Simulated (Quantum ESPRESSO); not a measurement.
Quadrupole interaction in CsLiCl₂

```
CELL_PARAMETERS angstrom
      4.90104     0.00000     0.00000
      0.00000     4.90104     0.00000
      0.00000     0.00000     9.45465
ATOMIC_POSITIONS crystal
  Cs 0.00000 0.50000 0.30266
  Cs 0.50000 0.00000 0.69734
  Li 0.50000 0.00000 0.08060
  Li 0.00000 0.50000 0.91940
  Cl 0.00000 0.50000 0.67140
  Cl 0.50000 0.00000 0.32860
  Cl 0.00000 0.00000 0.00000
  Cl 0.50000 0.50000 0.00000
```
The cell comes from the Materials Project (a computed structure). It is CsLiCl2 in P4/nmm; whether this form has been observed was not checked. Stability against distortions was not tested.

Computed: field gradients by a PBE PAW density (pw.x of a modified build of Quantum ESPRESSO, JTH datasets) with the all-electron reconstruction of Petrilli and co-workers, 25 Ha, k-mesh 5×5×3 through Γ.

```csv
site,site symmetry,Vzz (10²¹ V/m²),η_Q,∣C_Q∣ (MHz)
"Cs (atoms 1, 2)",4mm,3.81,0.00,0.32 (¹³³Cs)
"Li (atoms 3, 4)",4mm,under 0.2,–,under 0.19 (⁷Li)
"Cl1 (atoms 5, 6)",4mm,2.05,0.00,4.06 (³⁵Cl)
"Cl2 (atoms 7, 8)",-4m2,-1.36,0.00,2.68 (³⁵Cl)
```

Quadrupole moments taken as inputs (sizes, barn, from the tables of PySCF and pymatgen): ¹³³Cs 0.00343, ⁷Li 0.0401, ³⁵Cl 0.0817.

Principal values are ordered |Vxx| ≤ |Vyy| ≤ |Vzz|, η = (Vxx − Vyy)/Vzz, and C_Q = eQVzz/h is given by its size. Cores are frozen. Against all-electron runs on small test molecules, this scheme's |Vzz| missed by −3 to −9 % on Cl. Cs had no test against all-electron runs. Spin–orbit coupling is left out, a limit on Cs.
